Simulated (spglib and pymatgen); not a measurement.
# Dy$_{3}$Ga$_{2}$ in I4/mcm

```cif
data_Dy48Ga32
_chemical_formula_sum 'Dy48 Ga32'
_space_group_name_H-M_alt 'I4/mcm'
_space_group_IT_number 140
_space_group_name_Hall '-I 4 2c'
_cell_length_a 11.58092
_cell_length_b 11.58092
_cell_length_c 14.79721
_cell_angle_alpha 90.000
_cell_angle_beta 90.000
_cell_angle_gamma 90.000
loop_
_atom_site_label
_atom_site_type_symbol
_atom_site_symmetry_multiplicity
_atom_site_Wyckoff_symbol
_atom_site_fract_x
_atom_site_fract_y
_atom_site_fract_z
_atom_site_occupancy
Dy1 Dy 8 g 0.00000 0.50000 0.14680 1
Dy2 Dy 8 h 0.33200 0.16800 0.00000 1
Dy3 Dy 32 m 0.06762 0.20229 0.13588 1
Ga1 Ga 4 a 0.00000 0.00000 0.25000 1
Ga2 Ga 4 c 0.00000 0.00000 0.00000 1
Ga3 Ga 8 h 0.11737 0.38263 0.00000 1
Ga4 Ga 16 l 0.32186 0.17814 0.20101 1
```

Do the factor-group analysis of the Γ-point phonons.

Point group 4/mmm, 40 atoms in the primitive cell, 120 modes. Γ = 8A1g + 7A2g + 6B1g + 8B2g + 14Eg + 5A1u + 10A2u + 8B1u + 4B2u + 18Eu. Acoustic: A2u + Eu. IR active: 9A2u + 17Eu. Raman active: 8A1g + 6B1g + 8B2g + 14Eg. Silent: 7A2g + 5A1u + 8B1u + 4B2u. (Labels as in phonopy's character tables, standard setting.)

The structure is the DFT-relaxed one (GGA, GGA+U or r2SCAN) of Materials Project entry mp-1205197. Analysis: spglib and pymatgen, 0.01 Å.
